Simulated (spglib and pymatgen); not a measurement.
Space group Fm-3m (No. 225); a = b = c = 8.610 Å, α = β = γ = 90.00°

```
atom  site  symmetry       x       y       z
----  ----  --------  ------  ------  ------
K       8c      -43m  0.2500  0.2500  0.2500
Na      4b      m-3m  0.5000  0.5000  0.5000
Sc      4a      m-3m  0.0000  0.0000  0.0000
F      24e      4m.m  0.0000  0.0000  0.2358
```

Task: List the strongest reflections for Cu Kα radiation (λ = 1.54184 Å).

Result: Simulated powder pattern, Cu Kα, λ = 1.54184 Å (kinematic, ideal powder, no thermal factors, no anomalous dispersion; the 30 strongest lines at most, above 1 %, up to 2θ = 90°):

```csv
2θ (°),d (Å),I/Imax (%),hkl
17.84,4.971,19,(111)
20.63,4.305,8.0,(200)
29.34,3.044,100,(220)
34.55,2.596,2.8,(311)
36.14,2.485,49,(222)
41.97,2.152,98,(400)
47.21,1.925,2.6,(420)
52.04,1.757,35,(422)
55.46,1.657,4.1,(511)+(333)
60.86,1.522,52,(440)
63.97,1.455,2.4,(531)
68.99,1.361,15,(620)
72.88,1.298,10.0,(622)
76.68,1.243,15,(444)
79.50,1.206,1.9,(551)+(711)
84.14,1.151,17,(642)
```

The structure is the DFT-relaxed one (GGA, GGA+U or r2SCAN) of Materials Project entry mp-6058. By spglib and pymatgen, symprec 0.01 Å.
